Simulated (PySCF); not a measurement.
Gas-phase reaction: 3 WO3 + 6 F2 = 3 WOF4 + 2 O3

Computed with PySCF (xtb for GFN2) and rigid-rotor harmonic-oscillator thermochemistry at 1 bar. † marks an energy on the PBE0/def2-TZVP geometry and frequencies; other levels use their own. MP2 freezes the core. All species are closed-shell singlets. W: scalar-relativistic def2 core potential, no spin-orbit coupling. MP2 isn't extrapolated to the basis-set limit; its ΔH°(298 K) is -2944.6 kJ in def2-SVP and -2964.8 kJ in def2-TZVPP. The harmonic model lacks anharmonicity and excited electronic states, which grow with temperature; levels with a mode under 35 cm⁻¹ are left out. Strong static correlation: O3. Soft modes under 120 cm⁻¹ make the harmonic entropy rough for WOF4.

ΔH° and ΔS° at 298 K: GFN2-xTB -3725 kJ, -593 J/K; HF/def2-TZVP† -3092 kJ, -580 J/K; MP2/def2-SVP† -2945 kJ, -580 J/K; PBE/def2-SVP -3017 kJ, -573 J/K.

Question: With the heat capacities included, give log10 K (1 bar) at 1000, 1200, 1400, 2000, 2500 K from GFN2-xTB, HF/def2-TZVP†, MP2/def2-SVP†, PBE/def2-SVP.

Answer: 
```
T (K)  GFN2-xTB  HF/def2-TZVP†  MP2/def2-SVP†  PBE/def2-SVP
-----  --------  -------------  -------------  ------------
1000      164.2          131.9          124.3         128.4
1200      131.9          105.3           98.9         102.4
1400      108.9           86.3           80.8          83.9
2000       67.7           52.2           48.4          50.7
2500       48.6           36.5           33.4          35.3
```
